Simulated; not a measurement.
# W(100) / 3 layers Nb(100) / W(100): resistance against film thickness, part 2 of 2

Aim: what a thin film of another metal adds to the resistance, first W(100) / 3 layers Nb(100) / W(100).

unnamed code; plane-wave DFT, PBEsol, PAW files; ballistic transport by layer matching (Landauer), zero bias.

So far. Step 2 (With 3 layers): The lead's potential steps by 16 meV from period to period, small in itself. The program estimates the junction's conductance to 6.9 % from the k-mesh, 0.6 % from the leads' distance from neutral and 6.1 % from their steps. Step 3 (With 5 layers, k-mesh 12×12×1, film layers 5): The conductance of the junction is 4.7e14 S/m², 0.78 % under the 4.7e14 S/m² of the last finished run, within the error estimates, leads' steps apart, of 6.9 and 9.7 %.

## 4. With 6 layers, k-mesh 12×12×1, film layers 6

The stack now holds 6 film layers; the k-mesh follows the cell, and the energies span -0.27 to 0.27 eV.

System of this step: W(100) / 6 layers Nb(100) / W(100). The cell holds 16 atoms: 10 W and 6 Nb. Cell: a = 3.165 Å, b = 3.165 Å, c = 26.650 Å, α = 90.0°, β = 90.0°, γ = 90.0°. It derives from W and Nb. Regions: lead, 10 atoms (10 W); films, 6 atoms (6 Nb). The structure is stacked along c, and the current runs across the ab planes.

input.yaml

```yaml
crystal:
  lattice:
    - [3.1648, 0.0, 0.0]
    - [0.0, 3.1648, 0.0]
    - [0.0, 0.0, 26.6496874963]
  atoms:
    - { symbol: W, position: [0.0, 0.0, 0.0296889035] }
    - { symbol: W, position: [0.5, 0.5, 0.0890667105] }
    - { symbol: W, position: [0.0, 0.0, 0.1484445174] }
    - { symbol: W, position: [0.5, 0.5, 0.2078223244] }
    - { symbol: W, position: [0.0, 0.0, 0.2672001314] }
    - { symbol: Nb, position: [0.5, 0.5, 0.3307408624] }
    - { symbol: Nb, position: [0.0, 0.0, 0.3984445174] }
    - { symbol: Nb, position: [0.5, 0.5, 0.4661481725] }
    - { symbol: Nb, position: [0.0, 0.0, 0.5338518275] }
    - { symbol: Nb, position: [0.5, 0.5, 0.6015554826] }
    - { symbol: Nb, position: [0.0, 0.0, 0.6692591376] }
    - { symbol: W, position: [0.5, 0.5, 0.7327998686] }
    - { symbol: W, position: [0.0, 0.0, 0.7921776756] }
    - { symbol: W, position: [0.5, 0.5, 0.8515554826] }
    - { symbol: W, position: [0.0, 0.0, 0.9109332895] }
    - { symbol: W, position: [0.5, 0.5, 0.9703110965] }
kpoints:
  mp_grid: { grid: [12, 12, 1] }
hamiltonian:
  xc: pbesol
scf:
  occupations: { method: fermi_dirac, width: 0.1 }
output:
  transmission:
    leads: [[0, 1]]
    kmesh: [24, 24]
    e_range: [-0.27, 0.27]
    de: 0.036
  write_potential: true
  write_density: true
  volumetric_format: npy
```

Command:

```
$ dft run input.yaml --threads 4 --pin off --max-ram 8192MiB --backend cpu --events-out ev --progress --plain --runs-dir out
```

Numbers of over 12 decimals in the logs are rounded to 6 here.

The log of the run:

```text
[...]
Crystal: 16 atoms, lattice volume = 266.922 Å³
Basis set: ecut = 420 eV, 5233 PW (Γ)
Bands: 131, of which v1, the nominal top of the filled ones, is band 109 counted from 1 (108 counted from 0)
Symmetry: 16 space group operations
[...]
k-points: 28 of 144
[...]
--- Transmission ---
  basis      : 89 plane waves across, 55 finite elements along
  points     : 91, standing for a mesh of 24 x 24
[...]
filled         : 32.3 meV under the level at which it is neutral
    channels       : 1.246528e0 a spin
[...]
slowest decay  : 0.0120 /Å at (0.2917, 0.2917)
  junction   : crystal 0 to crystal 0, 0.70 to 25.77 Å
    transmission   : 5.670505e-1 a spin
[...]
resistance     : 1.2064e-3 Ω µm² beyond half of each lead's own
[key lines of the parts left out:]
SCF converged after 9 iterations
Free energy (F): -129538.369821 eV
Fermi energy:    20.437628 eV
```

It took 2.9 min on 4 threads of Intel Xeon Platinum 8259CL at 2.50GHz (Skylake/Cascade Lake), shared host; peak memory 1.4 GiB.

This step gave:

```yaml
free_energy: -129538.3698 eV
energy_at_zero_smearing: -129538.1880 eV
fermi_energy: 20.44 eV
step_of_the_lead_s_potential: 17.2 meV
ballistic_conductance_of_the_lead: 9.56e14 S/m²
estimated_errors_of_the_lead_s_conductance: 0, 6.6, 2.8 % (band edges, k-mesh, distance from neutral)
lead_conductance_per_cell: 1.236 G₀
conductance_of_the_junction: 4.44e14 S/m²
junction_conductance_per_cell: 0.5741 G₀
estimated_errors_of_the_junction_s_conductance: 0.3, 0.1, 8.9, 29.8, 1.4 % (energy step, band edges, k-mesh, leads' steps, distance from neutral)
area_resistance_that_the_stack_adds_contact_term_taken_off_spin_by_spin: 1.206 fΩ m²
```

Per spin. The transmission, zone mean by energy, zero at the Fermi level:

```csv
energy (eV),"transmission, zone mean"
-0.270,0.535
-0.234,0.560
-0.198,0.550
-0.162,0.549
-0.126,0.562
-0.090,0.579
-0.054,0.561
-0.018,0.576
0.018,0.567
0.054,0.585
0.090,0.620
0.126,0.622
0.162,0.641
0.198,0.655
0.234,0.646
0.270,0.649
```

The conductance of the junction is 4.4e14 S/m², 5.5 % under the 4.7e14 S/m² of the last finished run, within the error estimates, leads' steps apart, of 9.7 and 8.9 %. The estimate from the leads' steps, 30 %, is larger still.

## 5. With 8 layers, k-mesh 12×12×1, film layers 8

The stack now holds 8 film layers; the k-mesh follows the cell, and the energies span -0.27 to 0.27 eV.

System of this step: W(100) / 8 layers Nb(100) / W(100). The cell holds 18 atoms: 10 W and 8 Nb. Cell: a = 3.165 Å, b = 3.165 Å, c = 30.258 Å, α = 90.0°, β = 90.0°, γ = 90.0°. It derives from W and Nb. Regions: lead, 10 atoms (10 W); films, 8 atoms (8 Nb). The structure is stacked along c, and the current runs across the ab planes.

input.yaml, the sections that differ from step 4:

```yaml
crystal:
  lattice:
    - [3.1648, 0.0, 0.0]
    - [0.0, 3.1648, 0.0]
    - [0.0, 0.0, 30.2582499951]
  atoms:
    - { symbol: W, position: [0.0, 0.0, 0.0261482406] }
    - { symbol: W, position: [0.5, 0.5, 0.0784447217] }
    - { symbol: W, position: [0.0, 0.0, 0.1307412028] }
    - { symbol: W, position: [0.5, 0.5, 0.183037684] }
    - { symbol: W, position: [0.0, 0.0, 0.2353341651] }
    - { symbol: Nb, position: [0.5, 0.5, 0.291297105] }
    - { symbol: Nb, position: [0.0, 0.0, 0.3509265035] }
    - { symbol: Nb, position: [0.5, 0.5, 0.4105559021] }
    - { symbol: Nb, position: [0.0, 0.0, 0.4701853007] }
    - { symbol: Nb, position: [0.5, 0.5, 0.5298146993] }
    - { symbol: Nb, position: [0.0, 0.0, 0.5894440979] }
    - { symbol: Nb, position: [0.5, 0.5, 0.6490734965] }
    - { symbol: Nb, position: [0.0, 0.0, 0.708702895] }
    - { symbol: W, position: [0.5, 0.5, 0.7646658349] }
    - { symbol: W, position: [0.0, 0.0, 0.816962316] }
    - { symbol: W, position: [0.5, 0.5, 0.8692587972] }
    - { symbol: W, position: [0.0, 0.0, 0.9215552783] }
    - { symbol: W, position: [0.5, 0.5, 0.9738517594] }
# kpoints, hamiltonian, scf, output: as in step 4
```

The log of the run:

```text
[...]
Crystal: 18 atoms, lattice volume = 303.065 Å³
Basis set: ecut = 420 eV, 5941 PW (Γ)
Bands: 147, of which v1, the nominal top of the filled ones, is band 122 counted from 1 (121 counted from 0)
Symmetry: 16 space group operations
[...]
k-points: 28 of 144
[...]
--- Transmission ---
  basis      : 89 plane waves across, 58 finite elements along
  points     : 91, standing for a mesh of 24 x 24
[...]
filled         : 45.3 meV under the level at which it is neutral
    channels       : 1.218750e0 a spin
[...]
slowest decay  : 0.0229 /Å at (0.2917, 0.2500)
  junction   : crystal 0 to crystal 0, 0.70 to 29.37 Å
    transmission   : 6.153052e-1 a spin
[...]
resistance     : 1.0865e-3 Ω µm² beyond half of each lead's own
[key lines of the parts left out:]
SCF converged after 9 iterations
Free energy (F): -138529.164141 eV
Fermi energy:    20.098619 eV
```

Wall time 3.1 min (4 threads); peak memory 1.7 GiB.

Numbers from this step:

```
free energy                                                                : -138529.1641 eV
energy at zero smearing                                                    : -138528.9380 eV
Fermi energy                                                               : 20.10 eV
step of the lead's potential                                               : 16.7 meV
ballistic conductance of the lead                                          : 9.47e14 S/m²
estimated errors of the lead's conductance                                 : 0, 6.6, 3.8 % (band edges, k-mesh, distance from neutral)
lead conductance per cell                                                  : 1.224 G₀
conductance of the junction                                                : 4.67e14 S/m²
junction conductance per cell                                              : 0.6033 G₀
estimated errors of the junction's conductance                             : 0.5, 0, 9.6, 14, 3.4 % (energy step, band edges, k-mesh, leads' steps, distance from neutral)
area resistance that the stack adds (contact term taken off, spin by spin) : 1.087 fΩ m²
```

Per spin. Table of transmission, zone mean by energy, zero at the Fermi level:

```csv
energy (eV),"transmission, zone mean"
-0.270,0.534
-0.234,0.565
-0.198,0.559
-0.162,0.594
-0.126,0.611
-0.090,0.589
-0.054,0.604
-0.018,0.579
0.018,0.615
0.054,0.626
0.090,0.649
0.126,0.634
0.162,0.661
0.198,0.653
0.234,0.644
0.270,0.625
```

The conductance of the junction is 4.7e14 S/m², 5.1 % over the 4.4e14 S/m² of the last finished run, within the error estimates, leads' steps apart, of 8.9 and 9.6 %. The estimate from the leads' steps, 14 %, is larger still.

## 6. With 10 layers, k-mesh 12×12×1, film layers 10

The stack now holds 10 film layers; the k-mesh follows the cell, and the energies span -0.27 to 0.27 eV.

System of this step: W(100) / 10 layers Nb(100) / W(100). The cell holds 20 atoms: 10 W and 10 Nb. Cell: a = 3.165 Å, b = 3.165 Å, c = 33.867 Å, α = 90.0°, β = 90.0°, γ = 90.0°. It derives from W and Nb. Regions: lead, 10 atoms (10 W); films, 10 atoms (10 Nb). The structure is stacked along c, and the current runs across the ab planes.

input.yaml

```yaml
crystal:
  lattice:
    - [3.1648, 0.0, 0.0]
    - [0.0, 3.1648, 0.0]
    - [0.0, 0.0, 33.8668124939]
  atoms:
    - { symbol: W, position: [0.0, 0.0, 0.0233621041] }
    - { symbol: W, position: [0.5, 0.5, 0.0700863124] }
    - { symbol: W, position: [0.0, 0.0, 0.1168105206] }
    - { symbol: W, position: [0.5, 0.5, 0.1635347289] }
    - { symbol: W, position: [0.0, 0.0, 0.2102589372] }
    - { symbol: Nb, position: [0.5, 0.5, 0.2602589372] }
    - { symbol: Nb, position: [0.0, 0.0, 0.3135347289] }
    - { symbol: Nb, position: [0.5, 0.5, 0.3668105206] }
    - { symbol: Nb, position: [0.0, 0.0, 0.4200863124] }
    - { symbol: Nb, position: [0.5, 0.5, 0.4733621041] }
    - { symbol: Nb, position: [0.0, 0.0, 0.5266378959] }
    - { symbol: Nb, position: [0.5, 0.5, 0.5799136876] }
    - { symbol: Nb, position: [0.0, 0.0, 0.6331894794] }
    - { symbol: Nb, position: [0.5, 0.5, 0.6864652711] }
    - { symbol: Nb, position: [0.0, 0.0, 0.7397410628] }
    - { symbol: W, position: [0.5, 0.5, 0.7897410628] }
    - { symbol: W, position: [0.0, 0.0, 0.8364652711] }
    - { symbol: W, position: [0.5, 0.5, 0.8831894794] }
    - { symbol: W, position: [0.0, 0.0, 0.9299136876] }
    - { symbol: W, position: [0.5, 0.5, 0.9766378959] }
kpoints:
  mp_grid: { grid: [12, 12, 1] }
hamiltonian:
  xc: pbesol
scf:
  occupations: { method: fermi_dirac, width: 0.1 }
output:
  transmission:
    leads: [[0, 1]]
    kmesh: [24, 24]
    e_range: [-0.27, 0.27]
    de: 0.036
  write_potential: true
  write_density: true
  volumetric_format: npy
```

The log of the run:

```text
[...]
Crystal: 20 atoms, lattice volume = 339.209 Å³
Basis set: ecut = 420 eV, 6697 PW (Γ)
Bands: 162, of which v1, the nominal top of the filled ones, is band 135 counted from 1 (134 counted from 0)
Symmetry: 16 space group operations
[...]
k-points: 28 of 144
[...]
--- Transmission ---
  basis      : 89 plane waves across, 68 finite elements along
  points     : 91, standing for a mesh of 24 x 24
[...]
filled         : 33.4 meV under the level at which it is neutral
    channels       : 1.246528e0 a spin
[...]
slowest decay  : 0.0131 /Å at (0.2917, 0.2917)
  junction   : crystal 0 to crystal 0, 0.70 to 32.98 Å
    transmission   : 5.810617e-1 a spin
[...]
resistance     : 1.2128e-3 Ω µm² beyond half of each lead's own
[key lines of the parts left out:]
SCF converged after 9 iterations
Free energy (F): -147519.938334 eV
Fermi energy:    19.849027 eV
```

Wall time 5 min (4 threads); peak memory 2 GiB; 14 min of CPU time.

Numbers from this step:

| Property | Result |
| --- | --- |
| free energy | -147519.9383 eV |
| energy at zero smearing | -147519.6618 eV |
| Fermi energy | 19.85 eV |
| step of the lead's potential | 16.9 meV |
| ballistic conductance of the lead | 9.55e14 S/m² |
| estimated errors of the lead's conductance | 0, 6.6, 2.9 % (band edges, k-mesh, distance from neutral) |
| lead conductance per cell | 1.235 G₀ |
| conductance of the junction | 4.43e14 S/m² |
| junction conductance per cell | 0.5722 G₀ |
| estimated errors of the junction's conductance | 0.2, 0.1, 9.6, 13.7, 2.2 % (energy step, band edges, k-mesh, leads' steps, distance from neutral) |
| area resistance that the stack adds (contact term taken off, spin by spin) | 1.213 fΩ m² |

Per spin. Table of transmission, zone mean by energy, zero at the Fermi level:

```csv
energy (eV),"transmission, zone mean"
-0.270,0.502
-0.234,0.520
-0.198,0.578
-0.162,0.559
-0.126,0.537
-0.090,0.530
-0.054,0.523
-0.018,0.584
0.018,0.581
0.054,0.587
0.090,0.598
0.126,0.626
0.162,0.661
0.198,0.701
0.234,0.685
0.270,0.656
```

The conductance of the junction is 4.4e14 S/m², 5.2 % under the 4.7e14 S/m² of the last finished run, within the error estimates, leads' steps apart, of 9.6 and 9.6 %. The estimate from the leads' steps, 14 %, is larger still.

## 7. All levels side by side

Times are for 4 threads of Intel Xeon Platinum 8259CL at 2.50GHz (Skylake/Cascade Lake), shared host. The runs compared:

```csv
no.,film layers,"area resistance that the stack adds (contact term taken off, spin by spin) (fΩ m²)",conductance of the junction (S/m²),time,memory (GiB)
1,3,1.059,4.74e14,9.5 min,1.7
2,5,1.078,4.70e14,5.4 min,1.6
3,6,1.206,4.44e14,2.9 min,1.4
4,8,1.087,4.67e14,3.1 min,1.7
5,10,1.213,4.43e14,5 min,2.0
```

## 8. With 5 layers

A repeat with a changed input, to see how far the result depends on it.

This step: plane-wave DFT, PBEsol, PAW files; ballistic transport by layer matching (Landauer), zero bias; changed: output.transmission.kmesh = [18, 18].

System of this step: W(100) / 5 layers Nb(100) / W(100). The cell holds 15 atoms: 10 W and 5 Nb. Cell: a = 3.165 Å, b = 3.165 Å, c = 24.946 Å, α = 86.4°, β = 86.4°, γ = 90.0°. It derives from W and Nb. Regions: lead, 10 atoms (10 W); films, 5 atoms (5 Nb). The structure is stacked along c, and the current runs across the ab planes.

input.yaml

```yaml
crystal:
  lattice:
    - [3.1648, 0.0, 0.0]
    - [0.0, 3.1648, 0.0]
    - [1.5824, 1.5824, 24.8454062469]
  atoms:
    - { symbol: W, position: [0.9840775395, 0.9840775395, 0.031844921] }
    - { symbol: W, position: [0.4522326184, 0.4522326184, 0.0955347631] }
    - { symbol: W, position: [0.9203876974, 0.9203876974, 0.1592246052] }
    - { symbol: W, position: [0.3885427764, 0.3885427764, 0.2229144472] }
    - { symbol: W, position: [0.8566978553, 0.8566978553, 0.2866042893] }
    - { symbol: Nb, position: [0.3226203159, 0.3226203159, 0.3547593683] }
    - { symbol: Nb, position: [0.7863101579, 0.7863101579, 0.4273796841] }
    - { symbol: Nb, position: [0.25, 0.25, 0.5] }
    - { symbol: Nb, position: [0.7136898421, 0.7136898421, 0.5726203159] }
    - { symbol: Nb, position: [0.1773796841, 0.1773796841, 0.6452406317] }
    - { symbol: W, position: [0.6433021447, 0.6433021447, 0.7133957107] }
    - { symbol: W, position: [0.1114572236, 0.1114572236, 0.7770855528] }
    - { symbol: W, position: [0.5796123026, 0.5796123026, 0.8407753948] }
    - { symbol: W, position: [0.0477673816, 0.0477673816, 0.9044652369] }
    - { symbol: W, position: [0.5159224605, 0.5159224605, 0.968155079] }
kpoints:
  mp_grid: { grid: [12, 12, 1] }
hamiltonian:
  xc: pbesol
scf:
  occupations: { method: fermi_dirac, width: 0.1 }
output:
  transmission:
    leads: [[0, 1]]
    kmesh: [18, 18]
    e_range: [-0.27, 0.27]
    de: 0.036
  write_potential: true
  write_density: true
  volumetric_format: npy
```

The log of the run:

```text
[...]
Crystal: 15 atoms, lattice volume = 248.851 Å³
Basis set: ecut = 420 eV, 4935 PW (Γ)
Bands: 123, of which v1, the nominal top of the filled ones, is band 103 counted from 1 (102 counted from 0)
Symmetry: 4 space group operations
k-points: 43 of 144
[...]
SCF iter   1: F=—  HF=-125044.291967 eV  |F-HF|=—  |Δ(HF+E_count)|=         —  Δρ=2.25e-2  dr2=1.30e2  ethr=1.77e-3  ⟨swp⟩=4.7  Hψ=19673  notcnv=0  defer=5
[...]
SCF iter   9: F=-125042.993604 eV  HF=-125042.993604 eV  |F-HF|=3.80e-8  |Δ(HF+E_count)|=   1.61e-8  Δρ=8.11e-7  dr2=3.88e-8  ethr=4.88e-11  ⟨swp⟩=6.8  Hψ=11920  notcnv=0
SCF 1 converged in 9 iterations: F = -125042.993604 eV  dr2 = 3.88e-8
[...]
transmission: 446 of 4459 steps passed
transmission: 893 of 4459 steps passed
[...]
transmission: 4459 of 4459 steps passed
SCF converged after 9 iterations
Free energy (F): -125042.993604 eV
[...]
Internal energy: -125042.675788 eV  (E = F + TS)
E sigma→0 (E₀):  -125042.834696 eV
Entropy (-TS):   -0.317816 eV (-21.188 meV/atom)
Fermi energy:    20.631388 eV
[...]
--- Band table (eV; the first three rows and the last of 43) ---
  k-point 0: bands = [... 99 lower, 20.4477, 20.6825, 20.6831, 20.8874, 21.0199, 21.0229, 21.2075, 21.2079, ... 16 higher]
  k-point 1: bands = [... 99 lower, 20.5507, 20.6067, 20.7039, 20.8629, 20.9469, 21.1171, 21.1293, 21.3556, ... 16 higher]
  k-point 2: bands = [... 99 lower, 20.4811, 20.8985, 20.9673, 21.0127, 21.0322, 21.1091, 21.2813, 21.3082, ... 16 higher]
  k-point 42: bands = [... 99 lower, 20.8727, 21.1919, 21.6853, 21.7706, 22.8324, 22.8450, 22.8799, 22.8803, ... 16 higher]
--- Transmission ---
  basis      : 89 plane waves across, 49 finite elements along
  points     : 91, standing for a mesh of 18 x 18
[...]
filled         : 28.4 meV under the level at which it is neutral
    channels       : 1.277778e0 a spin
[...]
slowest decay  : 0.0182 /Å at (0.2778, 0.1667)
  junction   : crystal 0 to crystal 0, 0.70 to 23.96 Å
    transmission   : 6.092721e-1 a spin
[...]
resistance     : 1.1020e-3 Ω µm² beyond half of each lead's own
```

It took 3.1 min on 4 threads; peak memory 1.5 GiB; 9.9 min of CPU time.

Residual by cycle:

cycle, log10 residual and a bar from the least value:
```
        1        2.1 ##############################
        2        1.7 #############################
        3       -0.5 ######################
        4       -0.4 ######################
        5       -1.8 ##################
        6       -4.3 ##########
        7       -5.5 ######
        8       -6.6 ##
        9       -7.4
```

The run finished with changed settings (output.transmission.kmesh = [18, 18]); it serves as a test.

Side by side:

```csv
quantity,this run,sound run,difference
ballistic conductance of the lead (S/m²),9.846e14,9.534e14,3.1e13
lead conductance per cell (G₀),1.2728,1.2325,0.0403
conductance of the junction (S/m²),4.722e14,4.702e14,2.1e12
junction conductance per cell (G₀),0.61048,0.60779,0.00269
"area resistance that the stack adds (contact term taken off, spin by spin) (fΩ m²)",1.1020,1.078,0.0240
```

## 9. Outcome

| Property | Result |
| --- | --- |
| area resistance, 3 layers | 1.06 fΩ m² |
| area resistance, 5 layers | 1.08 fΩ m² |
| area resistance, 6 layers | 1.21 fΩ m² |
| area resistance, 8 layers | 1.09 fΩ m² |
| area resistance, 10 layers | 1.21 fΩ m² |

In words: The stack adds 1.1 fΩ m² with 3 layers and 1.2 fΩ m² with 10. From 5 layers on no step exceeds the two runs' error estimates together, as expected where only the two interfaces scatter; half the mean, 0.57 fΩ m², is a rough coherent figure for one interface. Atoms sit on ideal sites and aren't relaxed. Spin-orbit coupling is left out, which matters for W. The program's error estimates for the conductances, leads' steps apart, run from 6.9 to 9.7 %. The program's estimate of the error from the leads' steps alone runs to 30 %, although the steps are small; only longer leads would test it. Nb(100) is compressed by 4.3 % in plane to fit W(100), at its own atomic volume.

[Logs are printed without paths, hosts, clocks, repeated set-up lines and the standing remarks that a program may print on its own settings, such as how far it seeks lower states.]

[Hosts, paths, dates, database ids (printed as entryN), source tags and the programs' standing remarks are cut or masked in the printed files.]
